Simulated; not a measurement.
# Relaxing random alloy of the zinc-blende GaP-InP line, x = 0.625 (64 atoms)

Aim: bring random alloy of the zinc-blende GaP-InP line, x = 0.625 (64 atoms) to a nearby minimum of the energy and see what moves.

Method: Kohn-Sham DFT, PBE, PAW (set soft_2), plane waves.

This is a report of a sequence of runs, with most program output left out.

**1. Set-up**

The cell holds 64 atoms: 12 Ga, 32 P and 20 In. Cell: a = 11.582 Å, b = 11.582 Å, c = 11.582 Å, α = 90.0°, β = 90.0°, γ = 90.0°. It derives from GaP (zinc-blende GaP-InP) and InP, repeated 2×2×2. Zinc-blende GaP-InP: 64 atoms, 20 of 32 Ga sites given to In at random, cell and internal coordinates interpolated linearly between the end members (Vegard's rule); not relaxed, displaced by a Gaussian of 0.02 Å. Lattice constants are starting values near those of PBE.

Limits known from the start: The host structure and its lattice constant were typed by rule, without a check against the phase diagram. Only the Γ point is sampled in the main run, in a cell whose shortest periodic width is 12 Å.

**2. Single point at the start**

A single point comes first, to see the forces before anything moves.

Input file input.yaml:

```yaml
crystal:
  lattice:
    - [11.5825, 0.0, 0.0]
    - [0.0, 11.5825, 0.0]
    - [0.0, 0.0, 11.5825]
  atoms:
    - { symbol: Ga, position: [0.0028, 0.99894, 0.99909] }
    - { symbol: P, position: [0.12315, 0.12649, 0.12103] }
    - { symbol: In, position: [0.00301, 0.24869, 0.25055] }
    - { symbol: P, position: [0.12457, 0.37752, 0.37144] }
    - { symbol: In, position: [0.24944, 0.99934, 0.25196] }
    - { symbol: P, position: [0.3731, 0.1247, 0.37348] }
    - { symbol: In, position: [0.25007, 0.25101, 0.9981] }
    - { symbol: P, position: [0.37698, 0.37656, 0.12587] }
[... 52 atom lines left out ...]
    - { symbol: Ga, position: [0.7478, 0.50054, 0.75087] }
    - { symbol: P, position: [0.87723, 0.62481, 0.87393] }
    - { symbol: In, position: [0.75097, 0.75042, 0.50048] }
    - { symbol: P, position: [0.87487, 0.877, 0.62564] }
kpoints:
  mp_grid: { grid: [1, 1, 1] }
hamiltonian:
  xc: pbe
scf:
  occupations: { method: fermi_dirac, width: 0.025 }
output:
  forces: true
```

The run is started by

```
dft run input.yaml --threads 4 --pin off --max-ram 8192MiB --backend cpu --events-out ev --progress --plain --runs-dir out
```

Elapsed: 14 s, on 4 threads of Arm Neoverse V1, shared host; peak memory 1.8 GiB; 52 s of CPU time.

Read from the output:

```
free energy            : -181546.5493 eV
free energy per atom   : -2836.6648 eV/atom
SCF cycles             : 8
r.m.s. force component : 0.5157 eV/Å
longest force          : 2.078 eV/Å
Fermi energy           : 6.936 eV
```

The r.m.s. force component of 0.52 eV/Å sets the starting point.

Length of the force by element:

| element | coordination | atoms | mean length of the force (eV/Å) | spread | least | most |
| --- | --- | --- | --- | --- | --- | --- |
| Ga | all | 12 | 0.230 | 0.0988 | 0.104 | 0.462 |
| In | all | 20 | 0.375 | 0.196 | 0.113 | 0.897 |
| P | all | 32 | 1.13 | 0.422 | 0.193 | 2.08 |

**3. Cell and atoms relaxed**

Cell and atoms are freed together, to release stress as well as forces.

Changes to input.yaml since step 2:

```diff
@@ -15 +15,5 @@
   forces: true
+relax:
+  f_tol: 0.04
+  max_steps: 150
+  cell: {}
```

Run time: 74 s. Hardware: 4 threads; peak memory 1.9 GiB; 4.7 min of CPU time.

Step by step:

| step | energy less that of the first step (eV) | largest force component (eV/Å) | pressure (GPa) | volume (Å³) |
| --- | --- | --- | --- | --- |
| 1 | 0.0000 | 1.9104 | 0.96 | 1553.84 |
| 2 | -2.7899 | 0.1721 | -0.85 | 1575.57 |
| 3 | -2.8912 | 0.0403 | 0.03 | 1554.60 |
| 4 | -2.8928 | 0.0037 | 0.00 | 1555.12 |
| 5* | -2.8928 | 0.0037 | 0.00 | 1555.12 |

Relaxation steps marked * repeat the geometry before them on a plane-wave basis chosen anew for their cell, so energy and pressure can jump there.

| cell as run | before | after | change |
| --- | --- | --- | --- |
| a (Å) | 11.582 | 11.584 | +0.0 % |
| b (Å) | 11.582 | 11.590 | +0.1 % |
| c (Å) | 11.582 | 11.584 | +0.0 % |
| volume (Å³/atom) | 24.28 | 24.30 | +0.1 % |

The atoms that moved most (Å, as changes of fractional coordinates times the final cell):

| atom | dx | dy | dz | length |
| --- | --- | --- | --- | --- |
| P24 | 0.211 | 0.011 | -0.002 | 0.211 |
| P58 | 0.020 | -0.046 | 0.187 | 0.194 |
| P20 | -0.041 | -0.177 | -0.030 | 0.184 |
| P26 | 0.097 | 0.117 | -0.098 | 0.181 |
| P32 | 0.004 | -0.176 | 0.021 | 0.177 |
| P12 | -0.166 | 0.050 | 0.024 | 0.175 |
| P56 | 0.080 | -0.106 | -0.112 | 0.173 |
| P14 | 0.084 | -0.101 | 0.111 | 0.172 |

The relaxation changed the energy by -45.2 meV/atom, and atoms moved by 0.12 Å r.m.s., 0.21 Å at most.

**4. Local order after relaxation**

Bonds before and after, by the cutoffs listed below:

| pair | bonds before | bonds after | mean before (Å) | mean after (Å) | spread before (Å) | spread after (Å) |
| --- | --- | --- | --- | --- | --- | --- |
| P-In | 80 | 80 | 2.509 | 2.565 | 0.027 | 0.016 |
| P-Ga | 48 | 48 | 2.506 | 2.420 | 0.026 | 0.024 |

Density 4.40 g/cm³, 24.30 Å³ an atom.

Pair distribution functions g(r), in bins of 0.2 Å:

| r (Å) | total | P-P | P-In | P-Ga | In-In | In-Ga | Ga-Ga |
| --- | --- | --- | --- | --- | --- | --- | --- |
| 2.30 | 0.48 | 0.00 | 0.00 | 2.57 | 0.00 | 0.00 | 0.00 |
| 2.50 | 5.58 | 0.00 | 11.45 | 10.65 | 0.00 | 0.00 | 0.00 |
| 2.70 | 0.09 | 0.00 | 0.28 | 0.00 | 0.00 | 0.00 | 0.00 |
| 2.90 | 0.00 | 0.00 | 0.00 | 0.00 | 0.00 | 0.00 | 0.00 |
| 3.10 | 0.00 | 0.00 | 0.00 | 0.00 | 0.00 | 0.00 | 0.00 |
| 3.30 | 0.00 | 0.00 | 0.00 | 0.00 | 0.00 | 0.00 | 0.00 |
| 3.50 | 0.00 | 0.00 | 0.00 | 0.00 | 0.00 | 0.00 | 0.00 |
| 3.70 | 0.00 | 0.00 | 0.00 | 0.00 | 0.00 | 0.00 | 0.00 |
| 3.90 | 1.31 | 4.32 | 0.00 | 0.00 | 0.39 | 0.49 | 3.81 |
| 4.10 | 4.61 | 6.05 | 0.00 | 0.00 | 12.54 | 12.65 | 10.98 |
| 4.30 | 1.00 | 3.47 | 0.00 | 0.00 | 0.86 | 0.43 | 0.00 |
| 4.50 | 0.09 | 0.00 | 0.28 | 0.00 | 0.00 | 0.00 | 0.00 |
| 4.70 | 2.34 | 0.00 | 4.33 | 5.25 | 0.00 | 0.00 | 0.00 |
| 4.90 | 2.46 | 0.00 | 5.07 | 4.67 | 0.00 | 0.00 | 0.00 |
| 5.10 | 0.14 | 0.00 | 0.34 | 0.19 | 0.00 | 0.00 | 0.00 |
| 5.30 | 0.00 | 0.00 | 0.00 | 0.00 | 0.00 | 0.00 | 0.00 |
| 5.50 | 0.08 | 0.31 | 0.00 | 0.00 | 0.00 | 0.00 | 0.00 |
| 5.70 | 0.90 | 1.48 | 0.00 | 0.00 | 1.98 | 2.44 | 1.58 |
| 5.90 | 0.71 | 1.50 | 0.00 | 0.00 | 1.35 | 1.27 | 1.49 |
| 6.10 | 0.67 | 0.17 | 1.10 | 1.54 | 0.00 | 0.00 | 0.00 |
| 6.30 | 1.59 | 0.00 | 3.13 | 3.28 | 0.00 | 0.00 | 0.00 |
| 6.50 | 0.69 | 0.00 | 1.58 | 1.04 | 0.00 | 0.00 | 0.00 |
| 6.70 | 0.01 | 0.03 | 0.00 | 0.00 | 0.00 | 0.00 | 0.00 |
| 6.90 | 0.86 | 2.54 | 0.00 | 0.00 | 0.51 | 0.69 | 2.65 |
| 7.10 | 3.08 | 4.79 | 0.00 | 0.00 | 7.68 | 7.95 | 5.60 |
| 7.30 | 1.02 | 1.79 | 0.66 | 0.87 | 0.77 | 0.98 | 0.33 |
| 7.50 | 1.70 | 0.09 | 3.40 | 3.29 | 0.00 | 0.00 | 0.00 |
| 7.70 | 0.69 | 0.00 | 1.40 | 1.31 | 0.00 | 0.00 | 0.00 |

Bonds by pair of elements; cutoffs follow the first minimum of g(r), held within bounds set by covalent radii, and pairs that aren't listed don't count as bonded:

| pair A-B | cutoff (Å) | bonds | mean length (Å) | spread (Å) | shortest (Å) | B about A | A about B |
| --- | --- | --- | --- | --- | --- | --- | --- |
| P-In | 2.98 | 80 | 2.56 | 0.016 | 2.53 | 2.5 | 4 |
| P-Ga | 2.88 | 48 | 2.42 | 0.024 | 2.37 | 1.5 | 4 |

How many atoms have how many bonded neighbours:

| element | mean | 4 |
| --- | --- | --- |
| Ga | 4 | 12 |
| In | 4 | 20 |
| P | 4 | 32 |

Bond angles, per cent of each kind in bins of 5°:

| angle (°) | P-In-P | Ga-P-In | In-P-In | P-Ga-P | Ga-P-Ga |
| --- | --- | --- | --- | --- | --- |
| 100–105 | 4.2 | 1.1 | 14.5 | 0.0 | 0.0 |
| 105–110 | 55.8 | 44.3 | 71.1 | 56.9 | 17.9 |
| 110–115 | 37.5 | 53.4 | 14.5 | 41.7 | 71.4 |
| 115–120 | 2.5 | 1.1 | 0.0 | 1.4 | 10.7 |

Bond angles (no mean is given where the spread exceeds 20°):

| angle | count | mean (°) | spread (°) |
| --- | --- | --- | --- |
| P-In-P | 120 | 110 | 2.5 |
| Ga-P-In | 88 | 110 | 2.4 |
| In-P-In | 76 | 108 | 2.4 |
| P-Ga-P | 72 | 110 | 2.2 |
| Ga-P-Ga | 28 | 112 | 2.1 |

Rings of the network by King's shortest-path rule, up to 12 atoms, one path for each pair of neighbours; H, halogens, alkali and alkaline-earth atoms are left out, and the last column divides by all other atoms, bonded or not:

| ring size (atoms) | rings | per network atom |
| --- | --- | --- |
| 6 | 127 | 1.98 |

First main peaks of g(r), for some of the pairs, lie near 4.16 Å (P-P), 2.57 Å (P-In), 2.42 Å (P-Ga), 4.13 Å (In-In), 4.09 Å (In-Ga) and 4.03 Å (Ga-Ga). With the cutoffs above, all Ga atoms have 4, all In atoms have 4 and all P atoms have 4 bonded neighbours. The P-In-P angle averages 110° with a spread of 2°. All rings counted have 6 atoms.

**5. Single point at the relaxed geometry**

One more single point at the end of the walk gives the fuller output and checks the residual forces.

Input file input.yaml:

```yaml
crystal:
  lattice:
    - [11.58359, 0.00053, 0.00039]
    - [0.00053, 11.58969, 0.0009]
    - [0.00039, 0.0009, 11.58377]
  atoms:
    - { symbol: Ga, position: [0.99602, 0.99683, 0.99723] }
    - { symbol: P, position: [0.11552, 0.11479, 0.118] }
    - { symbol: In, position: [0.99707, 0.25188, 0.24499] }
    - { symbol: P, position: [0.12444, 0.37547, 0.37412] }
    [... 54 atom lines left out ...]
    - { symbol: Ga, position: [0.50435, 0.75101, 0.75265] }
    - { symbol: P, position: [0.62798, 0.87312, 0.87612] }
    - { symbol: Ga, position: [0.75185, 0.5027, 0.75609] }
    - { symbol: P, position: [0.86701, 0.62085, 0.88237] }
    - { symbol: In, position: [0.74836, 0.74797, 0.50056] }
    - { symbol: P, position: [0.86652, 0.87978, 0.63218] }
kpoints:
  mp_grid: { grid: [1, 1, 1] }
hamiltonian:
  xc: pbe
scf:
  occupations: { method: fermi_dirac, width: 0.025 }
output:
  forces: true
  stress: true
  populations: true
  dos:
    method: { smearing: { sigma: 0.08 } }
    de: 0.05
    projected: { site_lists: { Ga: [Ga], In: [In], P: [P] } }
  eigenvalues: true
  write_density: true
  write_potential: true
  volumetric_format: npy
```

It took 29 s on 4 threads; peak memory 1.9 GiB.

Read from the output:

* free energy: -181549.4422 eV
* free energy per atom: -2836.7100 eV/atom
* SCF cycles: 8
* pressure: -0.00123 GPa
* r.m.s. force component: 0.00125 eV/Å
* longest force: 0.00463 eV/Å
* Fermi energy: 6.917 eV
* gap (highest filled to lowest empty level): 0.6544 eV
* spilling of the projection: 0.002419

Löwdin charges by element (they lack the spilled electrons, 0.022 e an atom on average):

| element | coordination | atoms | mean charge (e) | spread | least | most |
| --- | --- | --- | --- | --- | --- | --- |
| Ga | all | 12 | 0.0878 | 0.0064 | 0.0785 | 0.0977 |
| In | all | 20 | 0.321 | 0.0051 | 0.307 | 0.329 |
| P | all | 32 | -0.190 | 0.06 | -0.283 | -0.0477 |

Charge against the make-up of the first shell:

| Ga neighbours of P | atoms | mean charge (e) |
| --- | --- | --- |
| 0 | 5 | -0.283 |
| 1 | 12 | -0.218 |
| 2 | 10 | -0.16 |
| 3 | 4 | -0.099 |
| 4 | 1 | -0.048 |

States in the cell by windows of 1 eV, zero at the Fermi level; the larger projections on atomic orbitals stand beside the total:

| from (eV) | to (eV) | total | P p | In p | Ga p | In s | P s | Ga s |
| --- | --- | --- | --- | --- | --- | --- | --- | --- |
| -10 | -9 | 18.1 | 0.0 | 3.1 | 2.0 | 0.0 | 12.0 | 0.0 |
| -9 | -7 | 0.0 | 0.0 | 0.0 | 0.0 | 0.0 | 0.0 | 0.0 |
| -7 | -6 | 20.5 | 9.2 | 1.0 | 0.7 | 3.6 | 0.4 | 5.5 |
| -6 | -5 | 28.5 | 12.7 | 1.3 | 1.1 | 8.4 | 2.5 | 2.3 |
| -5 | -4 | 1.1 | 0.5 | 0.1 | 0.0 | 0.3 | 0.1 | 0.0 |
| -4 | -3 | 59.0 | 34.1 | 9.6 | 7.2 | 3.4 | 2.6 | 1.3 |
| -3 | -2 | 13.0 | 8.8 | 2.5 | 1.5 | 0.0 | 0.0 | 0.0 |
| -2 | -1 | 63.8 | 48.3 | 9.3 | 5.2 | 0.0 | 0.0 | 0.0 |
| -1 | 0 | 6.0 | 5.4 | 0.4 | 0.1 | 0.0 | 0.0 | 0.0 |
| 0 | 1 | 5.8 | 0.4 | 0.5 | 0.4 | 1.3 | 1.8 | 1.1 |
| 1 | 2 | 20.8 | 3.8 | 4.3 | 2.7 | 3.0 | 2.9 | 1.9 |
| 2 | 3 | 41.7 | 10.0 | 8.5 | 4.6 | 7.0 | 5.1 | 2.7 |
| 3 | 4 | 21.9 | 7.5 | 5.4 | 2.5 | 2.5 | 0.4 | 1.3 |

Between -15 and -10 eV lie 366 more states.

The levels nearest the highest filled one (over half full), pooled over k-points and spins:

| level less the highest filled one (eV) | occupation |
| --- | --- |
| -0.810 | 2 |
| -0.802 | 2 |
| -0.786 | 2 |
| -0.0114 | 2 |
| -0.0096 | 2 |
| 0 | 2 |
| 0.654 | 0 |
| 1.28 | 0 |
| 1.35 | 0 |
| 1.36 | 0 |
| 1.39 | 0 |
| 1.73 | 0 |

Valence density in the ac plane at fractional y = 0.247, with atoms of In and Ga within 0.2 Å of it. It is the smooth field of the valence electrons, not physical close to the nuclei.

Ten steps, logarithmic in the rise over the least value, from '0' (0 e/Å³) to '9' (27 e/Å³), each cell a mean:
```
000002467631000000000125775310000
000001234311000000000012343110000
000000011000000000000000111000000
111000000000001111110000000000111
531000000000012455320000000000135
962100000000013677531000000000259
742100000000012566521000000000147
211100000000001233210000000000112
001110000000000000000000000000000
000011112111000000000011121100000
000001355421000000000013554210000
000002478641000000000125776310000
000001467631000000000024665210000
000001133211000000000012332110000
000000000000000000000000000000000
111000000000001111100000000000111
432100000000012354310000000000134
763100000000013677521000000001257
753100000000013577521000000000257
431100000000001233210000000000123
110000000000000011100000000000001
000000111110000000000001111000000
000001245421000000000013453210000
000002477641000000000125776310000
```
Columns run along a (11.6 Å), rows up along c (11.6 Å). Atoms in or near the plane, at fractional coordinates: In at (0.00, 0.24), In at (0.25, 0.00), Ga at (0.99, 0.76), In at (0.25, 0.50), In at (0.50, 0.25), In at (0.75, 0.00), In at (0.50, 0.75), In at (0.75, 0.50).

Electrostatic potential energy in the ac plane at fractional y = 0.247, with atoms of In and Ga within 0.2 Å of it. With pseudopotentials it is smooth inside the atoms' cores, unlike the true potential.

Ten even steps from '0' (-36 eV) to '9' (11 eV), each cell a mean:
```
999997200037999999999861001489999
999998643478999999999986335799999
999999988899999999999999888999999
789999999999998877899999999999987
457999999999986311379999999999754
445899999999984000048999999999644
446899999999985100158999999999744
678999999999998644689999999999876
999999999999999988999999999999999
999999877789999999999998777899999
999998521258999999999973113689999
999996200027999999999851000489999
999997300037999999999862001589999
999998754578999999999986446899999
999999998999999999999999889999999
789999999999999877899999999999988
247899999999987312479999999999752
004899999999984000158999999998510
004899999999984100158999999998610
357999999999997534689999999999863
889999999999999888999999999999988
999999877889999999999998778999999
999998521368999999999974223689999
999996200037999999999851000489999
```
Columns run along a (11.6 Å; values clipped at the 3rd and 97th percentile), rows up along c (11.6 Å). Atoms in or near the plane, at fractional coordinates: In at (0.00, 0.24), In at (0.25, 0.00), Ga at (0.99, 0.76), In at (0.25, 0.50), In at (0.50, 0.25), In at (0.75, 0.00), In at (0.50, 0.75), In at (0.75, 0.50).

Mean Löwdin charges: Ga +0.09, In +0.32, P -0.19 e. Charges this small depend on the projection, at times even in sign. The charge on P changes by +0.060 e for each Ga neighbour that takes the place of another kind, on average. The largest share in the top eV of filled states is P p (81 % of the projected weight), and in the lowest eV of empty states P s (30 % of the projected weight).

Local excerpt of 17 atoms (numbers count through the whole input) about P60, whose charge lies farthest from its element's mean; x, y, z are measured from there.

| atom | x | y | z | distance (Å) | bonds | Löwdin charge (e) |
| --- | --- | --- | --- | --- | --- | --- |
| P60 | 0.00 | 0.00 | 0.00 | 0.00 | 4 | -0.05 |
| Ga33 | -1.42 | 1.39 | 1.41 | 2.44 | 4 | 0.09 |
| Ga45 | 1.42 | 1.44 | -1.39 | 2.45 | 4 | 0.09 |
| Ga59 | -1.43 | -1.42 | -1.43 | 2.47 | 4 | 0.10 |
| Ga55 | 1.42 | -1.43 | 1.44 | 2.48 | 4 | 0.09 |
| P64 | 2.76 | 0.08 | -2.83 | 3.95 | 4 | -0.22 |
| P58 | 0.00 | -2.87 | -2.73 | 3.96 | 4 | -0.16 |
| P34 | -0.08 | 2.85 | 2.77 | 3.97 | 4 | -0.22 |
| P24 | -2.75 | 0.00 | 2.87 | 3.97 | 4 | -0.16 |
| P42 | 0.06 | 2.80 | -2.83 | 3.98 | 4 | -0.22 |
| P30 | -2.86 | -2.78 | -0.07 | 3.99 | 4 | -0.22 |
| P14 | -2.83 | 2.81 | 0.08 | 3.99 | 4 | -0.22 |
| P62 | 2.77 | -2.92 | 0.07 | 4.03 | 4 | -0.09 |
| P56 | 2.94 | -0.06 | 2.78 | 4.04 | 4 | -0.10 |
| P50 | 0.05 | -2.76 | 2.95 | 4.04 | 4 | -0.10 |
| P46 | 2.92 | 2.83 | -0.06 | 4.07 | 4 | -0.10 |
| P32 | -2.94 | -0.15 | -2.89 | 4.12 | 4 | -0.16 |

The column of bonds counts only the pairs P-In within 2.98 Å, P-Ga within 2.88 Å; other neighbours, such as metal atoms beside each other in a compound, aren't counted, and periodic images can show an atom twice.

**6. K-mesh 2×2×2**

Large cells are often run on few k-points; this run checks whether the reference had enough.

Changes to input.yaml since step 5:

```diff
@@ -8,3 +8,3 @@
 kpoints:
-  mp_grid: { grid: [1, 1, 1] }
+  mp_grid: { grid: [2, 2, 2] }
 hamiltonian:
@@ -22,4 +22 @@
   eigenvalues: true
-  write_density: true
-  write_potential: true
-  volumetric_format: npy
```

Run time: 4.5 min. Hardware: 4 threads; peak memory 6.4 GiB.

The program notes that it cut back its work space to fit the memory limit.

Geometry and reference: those of the single point at the relaxed geometry.

Forces differ from those of the single point at the relaxed geometry by 8.9 meV/Å r.m.s.; the energy by -64 meV/atom, the pressure by -0.14 GPa and the gap by +0.014 eV. It took 4.5 min and 8 cycles; the reference's time can't be set against it, since the two runs asked for unlike analyses.

[end of part 1 of 2]

[Logs are printed without paths, hosts, clocks, repeated set-up lines and the standing remarks that a program may print on its own settings, such as how far it seeks lower states.]

[Hosts, paths, dates, database ids (printed as entryN), source tags and the programs' standing remarks are cut or masked in the printed files.]
